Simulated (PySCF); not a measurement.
Gas-phase reaction: borazine + 3 H2 → 3 H2BNH2

Method: PySCF energies (xtb for GFN2) plus ideal-gas RRHO corrections (1 bar). † marks an energy on the PBE0/def2-TZVP geometry and frequencies; other levels use their own. CCSD(T) freezes the core. All species are closed-shell singlets. B3LYP is the form with VWN-RPA correlation. H2BNH2: computed as isolated molecules; such fragments, hydroxides, amides, oligomers or adducts are transient or little studied in the gas. CCSD(T) isn't extrapolated to the basis-set limit. The harmonic model lacks anharmonicity and excited electronic states, which grow with temperature; levels with a mode under 35 cm⁻¹ are left out.

```
level              ΔE electronic, kJ  ΔH°(298 K), kJ  ΔS°(298 K), J/K  ΔG°(1600 K), kJ
-----------------  -----------------  --------------  ---------------  ---------------
B3LYP/def2-TZVP†                 178             222                6              256
BLYP/def2-TZVP†                  177             221                6              255
CCSD(T)/def2-SVP†                205             250                6              284
GFN2-xTB                          74             128                2              166
M06-2X/def2-TZVP†                216             260                6              294
PBE0/def2-TZVP                   186             231                6              264
r2SCAN/def2-TZVP†                208             252                6              286
LDA/def2-TZVP†                   212             257                6              290
```
ΔH° is lowest at GFN2-xTB and highest at M06-2X/def2-TZVP†. No reference value is set beside these.
